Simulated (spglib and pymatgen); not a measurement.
# BaNiS2: a form to analyse

BaNiS$_{2}$: tetragonal, a = 4.4209 Å, b = 4.4209 Å, c = 8.9726 Å, α = 90.00°, β = 90.00°, γ = 90.00°.

### Question
Give the spacings of the planes (001) and (3 -1 2) and the angle between them.

### Answer
d(001) = 8.973 Å, d(3 -1 2) = 1.335 Å, angle between normals 72.7°; both lie in the zone [130].

### Question
Give the spacings of the planes (1 -1 3) and (103) and the angle between them.

### Answer
d(1 -1 3) = 2.161 Å, d(103) = 2.477 Å, angle between normals 29.3°; both lie in the zone [-3 0 1].

### Question
Give the spacings of the planes (1 -2 2) and (1 0 -1) and the angle between them.

### Answer
d(1 -2 2) = 1.809 Å, d(1 0 -1) = 3.966 Å, angle between normals 79.1°; both lie in the zone [232].

The structure is the DFT-relaxed one (GGA, GGA+U or r2SCAN) of Materials Project entry mp-7486. Analysis: spglib and pymatgen, 0.01 Å.
